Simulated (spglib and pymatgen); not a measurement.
Space group Cmcm (No. 63); a = 3.305 Å, b = 11.204 Å, c = 8.744 Å, α = β = γ = 90.00°

```tsv
atom	site	symmetry	x	y	z
Hf	8f	m..	0.0000	0.6284	0.0467
Hf	4c	m2m	0.0000	0.0481	0.7500
Zn	4c	m2m	0.0000	0.2538	0.2500
N	4a	2/m..	0.0000	0.0000	0.0000
```

### Question
Do the factor-group analysis of the Γ-point phonons.

### Answer
Point group mmm, 10 atoms in the primitive cell, 30 modes. Γ = 4Ag + 3B1g + B2g + 4B3g + 2Au + 6B1u + 6B2u + 4B3u. Acoustic: B1u + B2u + B3u. IR active: 5B1u + 5B2u + 3B3u. Raman active: 4Ag + 3B1g + B2g + 4B3g. Silent: 2Au. (Labels as in phonopy's character tables, standard setting.)

### Question
Which tensor components does the point group allow?

### Answer
Point group: mmm
Centre of inversion: yes
Chiral (Sohncke) group: no
Spontaneous polarisation: forbidden
Dielectric tensor: 3 independent; non-zero ε11, ε22, ε33
Piezoelectric tensor: all zero
Elastic tensor: 9 independent; non-zero C11, C12, C13, C22, C23, C33, C44, C55, C66

(Cartesian frame: a along x, b in the xy plane; Voigt indices.)

The structure is the DFT-relaxed one (GGA, GGA+U or r2SCAN) of Materials Project entry mp-1014252. Worked out with spglib and pymatgen to 0.01 Å.
